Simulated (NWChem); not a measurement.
Molecule: C$_{3}$H$_{4}$N$_{2}$; SMILES C1=NCN=C1

```xyz
9

C      0.7372     0.0000     0.9056
N      1.1817     0.0000    -0.2968
C      0.0000     0.0000    -1.1177
N     -1.1817     0.0000    -0.2968
C     -0.7372     0.0000     0.9056
H      1.3939     0.0000     1.7822
H      0.0000    -0.8814    -1.7851
H      0.0000     0.8814    -1.7851
H     -1.3939     0.0000     1.7822
```
Atoms are numbered in this order, from 1.

Program: NWChem. Medium grid unless said otherwise, to which SCAN and Minnesota functionals are sensitive. All runs use the structure optimised with PBE0/def2-SVP.

Order these by “orbital gap (eV)”, lowest first: PW6B95/def2-TZVP; PBE/def2-TZVP; Hartree-Fock/def2-TZVP.

PBE/def2-TZVP (3.81), PW6B95/def2-TZVP (6.63), Hartree-Fock/def2-TZVP (13.35)
